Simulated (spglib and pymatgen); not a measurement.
**NaLaS₂: a form to analyse**

A powder of NaLaS₂ is tetragonal.

Simulated powder pattern, Cu Kα, λ = 1.54184 Å (kinematic, ideal powder, no thermal factors, no anomalous dispersion; the 18 strongest lines at most, above 1 %, up to 2θ = 90°):

```json
[
 {"2θ (°)": "16.95", "I/Imax (%)": "100"},
 {"2θ (°)": "26.23", "I/Imax (%)": "43"},
 {"2θ (°)": "26.84", "I/Imax (%)": "21"},
 {"2θ (°)": "29.38", "I/Imax (%)": "50"},
 {"2θ (°)": "30.87", "I/Imax (%)": "90"},
 {"2θ (°)": "35.42", "I/Imax (%)": "32"},
 {"2θ (°)": "40.22", "I/Imax (%)": "16"},
 {"2θ (°)": "41.36", "I/Imax (%)": "14"},
 {"2θ (°)": "43.14", "I/Imax (%)": "66"},
 {"2θ (°)": "44.22", "I/Imax (%)": "32"},
 {"2θ (°)": "51.54", "I/Imax (%)": "15"},
 {"2θ (°)": "52.14", "I/Imax (%)": "15"},
 {"2θ (°)": "53.98", "I/Imax (%)": "33"},
 {"2θ (°)": "69.89", "I/Imax (%)": "14"},
 {"2θ (°)": "72.26", "I/Imax (%)": "14"},
 {"2θ (°)": "73.04", "I/Imax (%)": "14"},
 {"2θ (°)": "78.33", "I/Imax (%)": "10"},
 {"2θ (°)": "80.61", "I/Imax (%)": "20"}
]
```

Task: Assign Miller indices and find the cell.

Result: Centring I, a = b = 5.793 Å, c = 12.160 Å, α = β = γ = 90.00°. Lines: 16.95° (101), 26.23° (112), 26.84° (103), 29.38° (004), 30.87° (200), 35.42° (211), 40.22° (105), 41.36° (213), 43.14° (204), 44.22° (220), 51.54° (215), 52.14° (312), 53.98° (224), 69.89° (208), 72.26° (404), 73.04° (420), 78.33° (228), 80.61° (424). The structure behind the pattern has space group I4₁/amd, origin choice 1 (No. 141); the lines alone need not fix it.

Coordinates from mp-675230 of the Materials Project (computed, not measured). By spglib and pymatgen, symprec 0.01 Å.
